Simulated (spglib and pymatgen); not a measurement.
Space group R-3m, hexagonal axes (No. 166); a = 3.0617 Å, b = 3.0617 Å, c = 17.8064 Å, α = 90.00°, β = 90.00°, γ = 120.00°

| atom | site | symmetry | x | y | z |
|---|---|---|---|---|---|
| K | 3a | -3m | 0.0000 | 0.0000 | 0.0000 |
| Cr | 3b | -3m | 0.0000 | 0.0000 | 0.5000 |
| O | 6c | 3m | 0.0000 | 0.0000 | 0.2234 |

### Question
Compute the powder pattern for Cu Kα radiation (λ = 1.54184 Å).

### Answer
Simulated powder pattern, Cu Kα, λ = 1.54184 Å (kinematic, ideal powder, no thermal factors, no anomalous dispersion; the 30 strongest lines at most, above 1 %, up to 2θ = 90°):

```json
[
 {"2θ (°)": "14.93", "I/Imax (%)": "26", "hkl": "(0003)"},
 {"2θ (°)": "30.11", "I/Imax (%)": "30", "hkl": "(0006)"},
 {"2θ (°)": "35.32", "I/Imax (%)": "39", "hkl": "(0 1 -1 2)"},
 {"2θ (°)": "39.56", "I/Imax (%)": "100", "hkl": "(1 0 -1 4)"},
 {"2θ (°)": "49.67", "I/Imax (%)": "6.0", "hkl": "(1 0 -1 7)"},
 {"2θ (°)": "53.77", "I/Imax (%)": "26", "hkl": "(0 1 -1 8)"},
 {"2θ (°)": "60.48", "I/Imax (%)": "26", "hkl": "(1 1 -2 0)"},
 {"2θ (°)": "62.60", "I/Imax (%)": "3.4", "hkl": "(0 0 0 12)"},
 {"2θ (°)": "62.67", "I/Imax (%)": "2.4", "hkl": "(1 1 -2 3)"},
 {"2θ (°)": "62.87", "I/Imax (%)": "14", "hkl": "(1 0 -1 10)"},
 {"2θ (°)": "67.83", "I/Imax (%)": "2.0", "hkl": "(0 1 -1 11)"},
 {"2θ (°)": "69.03", "I/Imax (%)": "14", "hkl": "(1 1 -2 6)"},
 {"2θ (°)": "72.02", "I/Imax (%)": "4.5", "hkl": "(2 0 -2 2)"},
 {"2θ (°)": "74.71", "I/Imax (%)": "11", "hkl": "(0 2 -2 4)"},
 {"2θ (°)": "84.48", "I/Imax (%)": "7.6", "hkl": "(0 1 -1 14)"},
 {"2θ (°)": "85.19", "I/Imax (%)": "5.9", "hkl": "(2 0 -2 8)"}
]
```

The structure is the DFT-relaxed one (GGA, GGA+U or r2SCAN) of Materials Project entry mp-546552. Worked out with spglib and pymatgen to 0.01 Å.
